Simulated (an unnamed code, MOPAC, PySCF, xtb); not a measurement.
Isomers of C2H6AlF: 1 is [CH3][Al]([CH3])[F], 2 is C[CH2][AlH][F]; one conformer of each (the lowest of an xTB search), B3LYP-D3(BJ)/def2-TZVP minima.
Isomer 1 (charge 0, multiplicity 1, Z-matrix in Å and degrees):
```
Al
F 1 1.6642
C 1 1.9465 2 116.41
H 3 1.0921 1 112.45 2 -175.44
H 3 1.0935 4 108.03 1 -123.00
H 3 1.0942 4 107.72 5 -114.63
C 1 1.9466 2 117.40 3 -179.85
H 7 1.0912 1 112.46 2 -8.54
H 7 1.0939 8 108.20 1 123.23
H 7 1.0948 8 107.68 9 114.63
```
Isomer 2 (charge 0, multiplicity 1):
```xyz
10

C     -1.22318    -0.49582     0.23121
C     -0.21757     0.57084    -0.23028
Al     1.66009     0.06591    -0.06375
F      2.81762     1.15582    -0.54224
H     -1.08384    -0.75460     1.28335
H     -2.25590    -0.15818     0.11519
H     -1.11993    -1.42222    -0.33846
H     -0.40389     0.84280    -1.27583
H     -0.36843     1.50273     0.32714
H      2.19504    -1.30728     0.49366
```

No zero-point or thermal terms.

Rows in 6-31G* carry no dispersion term and start afresh at each structure (6-31G* with six Cartesian d functions). The state that AM1 reach isn't checked.

The values were computed with the unnamed code (Gaussian basis) for Hartree–Fock, density functionals and correlated methods; MOPAC for AM1 (differences of heats of formation); PySCF for 6-31G* rows, the dispersion terms; xtb for the GFN methods. Values without a source in brackets are computed.

Problem. One of these levels gives -7.45 kcal/mol for the electronic energy of isomer 2 less that of isomer 1. Name it.
(A) revPBE-D4/def2-TZVPP
(B) GFN2-xTB
(C) HF/6-31G*
(D) AM1

Solution. B, GFN2-xTB. The others give 3.41 (AM1), 12.34 (HF/6-31G*), 15.12 (revPBE-D4/def2-TZVPP)

The unnamed code is an electronic-structure program.
